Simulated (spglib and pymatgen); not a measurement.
# Ho2FeSi2: one structure

```cif
data_Fe4Ho8Si8
_chemical_formula_sum 'Ho8 Fe4 Si8'
_space_group_name_H-M_alt 'C2/m'
_space_group_IT_number 12
_space_group_name_Hall '-C 2y'
_cell_length_a 10.40268
_cell_length_b 4.11474
_cell_length_c 9.88741
_cell_angle_alpha 90.000
_cell_angle_beta 119.453
_cell_angle_gamma 90.000
loop_
_space_group_symop_operation_xyz
  'x, y, z'
  '-x, -y, -z'
  '-x, y, -z'
  'x, -y, z'
  'x+1/2, y+1/2, z'
  '-x+1/2, -y+1/2, -z'
  '-x+1/2, y+1/2, -z'
  'x+1/2, -y+1/2, z'
loop_
_atom_site_label
_atom_site_type_symbol
_atom_site_symmetry_multiplicity
_atom_site_Wyckoff_symbol
_atom_site_fract_x
_atom_site_fract_y
_atom_site_fract_z
_atom_site_occupancy
Ho1 Ho 4 i 0.00062 0.00000 0.32899 1
Ho2 Ho 4 i 0.18827 0.00000 0.10862 1
Fe1 Fe 4 i 0.27090 0.00000 0.62266 1
Si1 Si 4 i 0.34386 0.00000 0.43568 1
Si2 Si 4 i 0.00022 0.50000 0.12676 1
```

Compute the powder pattern for neutron radiation (λ = 1.5401 Å).

Simulated powder pattern, neutron, λ = 1.5401 Å (kinematic, ideal powder, no thermal factors, coherent scattering alone; the 30 strongest lines at most, above 1 %, up to 2θ = 90°):

| 2θ (°) | d (Å) | I/Imax (%) | hkl |
|---|---|---|---|
| 10.26 | 8.610 | 40 | (001) |
| 17.04 | 5.197 | 22 | (-2 0 1) |
| 28.19 | 3.162 | 30 | (-1 1 2) |
| 34.03 | 2.631 | 56 | (-3 1 1) |
| 34.35 | 2.608 | 64 | (-3 1 2) |
| 34.76 | 2.578 | 100 | (112) |
| 35.08 | 2.555 | 21 | (202) |
| 35.28 | 2.541 | 40 | (-1 1 3) |
| 37.77 | 2.379 | 89 | (-3 1 3) |
| 39.76 | 2.265 | 32 | (400) |
| 41.23 | 2.187 | 44 | (-4 0 4) |
| 41.93 | 2.152 | 56 | (004) |
| 42.35 | 2.132 | 100 | (311) |
| 43.96 | 2.057 | 99 | (020) |
| 46.23 | 1.961 | 21 | (-2 0 5) |
| 58.11 | 1.586 | 24 | (-6 0 5) |
| 60.46 | 1.530 | 38 | (-3 1 6) |
| 60.75 | 1.523 | 31 | (420) |
| 61.85 | 1.498 | 45 | (-4 2 4) |
| 62.37 | 1.487 | 58 | (024) |
| 65.70 | 1.420 | 24 | (-2 2 5) |
| 66.93 | 1.396 | 89 | (-7 1 3) |
| 74.86 | 1.267 | 29 | (132) |
| 75.53 | 1.257 | 49 | (116) |
| 75.63 | 1.256 | 34 | (-6 2 5) |
| 76.70 | 1.241 | 29 | (-3 3 3) |
| 79.71 | 1.202 | 50 | (331)+(-8 0 1) |
| 80.18 | 1.196 | 44 | (-7 1 7) |
| 80.50 | 1.192 | 26 | (423) |
| 84.20 | 1.149 | 30 | (711) |

Structure: Materials Project mp-1207028, relaxed with DFT. (spglib and pymatgen; tolerance 0.01 Å.)
